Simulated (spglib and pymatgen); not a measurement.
# RbTcO$_{4}$: a form to analyse

Space group I4₁/a, origin choice 1 (No. 88); a = b = 5.791 Å, c = 13.249 Å, α = β = γ = 90.00°

```tsv
atom	site	symmetry	x	y	z
Rb	4a	-4..	0.0000	0.0000	0.0000
Tc	4b	-4..	0.0000	0.0000	0.5000
O	16f	1	0.2832	0.3918	0.0738
```

List the strongest reflections for Cu Kα radiation (λ = 1.54184 Å).

Simulated powder pattern, Cu Kα, λ = 1.54184 Å (kinematic, ideal powder, no thermal factors, no anomalous dispersion; the 30 strongest lines at most, above 1 %, up to 2θ = 90°):

| 2θ (°) | d (Å) | I/Imax (%) | hkl |
|---|---|---|---|
| 16.71 | 5.307 | 5.2 | (101) |
| 25.36 | 3.512 | 2.2 | (103) |
| 25.57 | 3.483 | 100 | (112) |
| 26.92 | 3.312 | 16 | (004) |
| 30.88 | 2.896 | 22 | (200) |
| 33.78 | 2.653 | 1.2 | (202) |
| 34.84 | 2.575 | 1.8 | (114) |
| 35.31 | 2.542 | 1.8 | (211)+(121) |
| 40.37 | 2.234 | 1.1 | (213)+(123) |
| 41.42 | 2.180 | 27 | (204) |
| 44.23 | 2.048 | 9.1 | (220) |
| 46.74 | 1.944 | 16 | (116) |
| 51.79 | 1.765 | 24 | (312)+(132) |
| 52.54 | 1.742 | 13 | (224) |
| 55.48 | 1.656 | 1.4 | (008) |
| 64.34 | 1.448 | 3.1 | (400) |
| 64.86 | 1.438 | 7.5 | (208) |
| 66.31 | 1.410 | 14 | (136)+(316) |
| 70.43 | 1.337 | 5.5 | (332) |
| 71.06 | 1.327 | 5.0 | (404) |
| 73.07 | 1.295 | 5.8 | (420)+(240) |
| 73.55 | 1.288 | 4.8 | (228) |
| 75.40 | 1.261 | 4.1 | (1 1 10) |
| 79.46 | 1.206 | 6.8 | (244)+(424) |
| 83.20 | 1.161 | 2.9 | (336) |
| 87.05 | 1.119 | 6.3 | (152)+(512) |

The structure is the DFT-relaxed one (GGA, GGA+U or r2SCAN) of Materials Project entry mp-975115. (spglib and pymatgen; tolerance 0.01 Å.)
